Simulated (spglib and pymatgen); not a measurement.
**MnCl2: one structure**

Space group R-3m, hexagonal axes (No. 166); a = 3.6897 Å, b = 3.6897 Å, c = 18.2221 Å, α = 90.00°, β = 90.00°, γ = 120.00°

```csv
atom,site,symmetry,x,y,z
Mn,3a,-3m,0.0000,0.0000,0.0000
Cl,6c,3m,0.0000,0.0000,0.2572
```

Problem. With the formal charges Mn +2, Cl -1, give the electrostatic site potentials and the Ewald energy per formula unit.

Solution. Ewald energy -25.42 eV per MnCl2 (-2452 kJ/mol). Potentials: Mn (3a) -15.11 V, Cl (6c) 10.30 V (zero of potential: the cell average). This is the point-charge term alone, without repulsion, polarisation or covalency.

Coordinates from mp-28233 of the Materials Project (computed, not measured). Worked out with spglib and pymatgen to 0.01 Å.
